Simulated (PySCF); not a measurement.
Si(Me)(SiH3) (CH₆Si₂), SMILES [SiH3][Si]C (connectivity only; charge and spin as stated), neutral, multiplicity 1. Atoms are numbered in the order given.

```xyz
9

Si     1.0670     0.2301     0.2679
C      0.0590     1.8376     0.0633
H     -0.9875     1.8000     0.4099
H      0.0122     1.9981    -1.0342
H      0.5599     2.7164     0.4979
Si    -0.7954    -1.1708    -0.2243
H     -0.4691    -2.5953    -0.5359
H     -1.6272    -0.6188    -1.3422
H     -1.6437    -1.1556     1.0148
```

Geometry: ωB97X-D3(BJ)/def2-SVP.

Level of theory: TDA-LC-ωPBE/def2-SVPD in PySCF 2.14.0.

Vertical excitations. The molecule is in vacuum.

Computed UV-visible absorptions:
```
state  energy (eV)  λ (nm)      f                                                             main pairs
-----  -----------  ------  -----  ---------------------------------------------------------------------
S1            2.02     615  0.009                                                         HOMO→LUMO 98 %
S2            4.14     299  0.012                                                       HOMO−1→LUMO 96 %
S3            5.91     210  0.204                                                       HOMO→LUMO+1 82 %
S4            6.39     194  0.065                                     HOMO→LUMO+3 62 %, HOMO→LUMO+2 29 %
S5            6.59     188  0.300  HOMO→LUMO+2 36 %, HOMO→LUMO+4 32 %, HOMO→LUMO+3 11 %, HOMO→LUMO+1 6 %
S6            7.06     176  0.009                                     HOMO−2→LUMO 77 %, HOMO−3→LUMO 17 %
S7            7.10     175  0.102                                     HOMO→LUMO+4 56 %, HOMO→LUMO+2 20 %
S8            7.22     172  0.106                                     HOMO−3→LUMO 74 %, HOMO−2→LUMO 16 %
S9            7.35     169  0.076                                                       HOMO→LUMO+5 80 %
S10           7.85     158  0.073                                                       HOMO→LUMO+6 69 %
T1            0.70    1762      0                                                         HOMO→LUMO 95 %
T2            3.30     376      0                                                       HOMO−1→LUMO 92 %
T3            4.52     274      0                                     HOMO→LUMO+1 68 %, HOMO→LUMO+7 17 %
T4            5.86     212      0                                                       HOMO→LUMO+3 68 %
```
Triplets are in the Tamm–Dancoff approximation.
